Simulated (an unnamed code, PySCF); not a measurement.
System: C$_{3}$H$_{8}$O, charge 0, singlet. C3H8O (SMILES CC(C)O).
B3LYP-D3(BJ)/def2-TZVP minimum from the unnamed code:
```xyz
12

O      0.0347     1.3712    -0.1556
C     -0.0020     0.0373     0.3642
H      0.8765     1.7719     0.0865
H      0.0091     0.0792     1.4623
C     -1.3197    -0.5631    -0.0881
C      1.1999    -0.7688    -0.1098
H     -1.3550    -0.6146    -1.1781
H      1.2108    -0.8247    -1.2002
H     -2.1540     0.0500     0.2534
H      2.1353    -0.3089     0.2197
H     -1.4404    -1.5708     0.3127
H      1.1710    -1.7843     0.2909
```
Charge 0, spin multiplicity 1.

Atomisation energy term by term, kcal/mol (programs: the unnamed code). Open shells are spin-unrestricted; no spin-orbit coupling. Cores are frozen in correlated methods. Rows without X2C or -DK are non-relativistic. CBS(X,Y): correlation extrapolated as X^-3, Hartree-Fock from the larger set. A bracket is a step between two methods taken in the basis named. '+ core + X2C': CCSD(T) terms for core correlation (cc-pwCVTZ) and scalar relativity (cc-pVTZ-DK). Where a partner has so few electrons that a lower coupled-cluster level is exact, that level stands in.

```
term                                                                   basis  kcal/mol
-----------------------  ---------------------------------------------------  --------
Hartree-Fock                                                         cc-pVQZ    823.33
CCSD correlation                                        CBS(cc-pVTZ,cc-pVQZ)    269.04
(T)                                                     CBS(cc-pVTZ,cc-pVQZ)     14.92
CCSDT(Q) - CCSD(T)                                                   cc-pVDZ      0.58
core correlation                                                   cc-pwCVTZ      3.74
scalar relativity                                            X2C, cc-pVTZ-DK     -0.83
minus zero-point energy  harmonic, PySCF's Hessian at B3LYP-D3(BJ)/def2-TZVP    -67.52
sum: D0                                                                         1043.3
```
